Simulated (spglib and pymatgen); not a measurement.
BaAl9Ni2 in P6/mmm

Space group P6/mmm (No. 191); a = b = 7.907 Å, c = 3.960 Å, α = β = 90.00°, γ = 120.00°

```
atom  site  symmetry       x       y       z
----  ----  --------  ------  ------  ------
Ba      1a     6/mmm  0.0000  0.0000  0.0000
Al      3f       mmm  0.0000  0.5000  0.0000
Al      6m       mm2  0.2148  0.4297  0.5000
Ni      2c      -6m2  0.3333  0.6667  0.0000
```

All Al atoms are moved by 0.15 Å along [110], the rest is kept.

Give the symmetry of the changed crystal and its independent sites.

Orthorhombic, point group mm2 (order 4, from 24), Pearson symbol oS24. (No energy is implied.) Sites in one of the equivalent settings:

Space group Amm2 (No. 38); a = 3.960 Å, b = 13.695 Å, c = 7.907 Å, α = β = γ = 90.00°

```csv
atom,site,symmetry,x,y,z
Ba,2a,mm2,0.0000,0.0000,0.0000
Al,4d,m..,0.0000,0.2500,0.2690
Al,2a,mm2,0.0000,0.0000,0.5190
Al,4e,m..,0.5000,0.1074,0.3412
Al,4e,m..,0.5000,0.3926,0.1967
Al,4e,m..,0.5000,0.2148,0.0190
Ni,4d,m..,0.0000,0.3333,0.0000
```

Structure: Materials Project mp-12549, relaxed with DFT. Worked out with spglib and pymatgen to 0.01 Å.
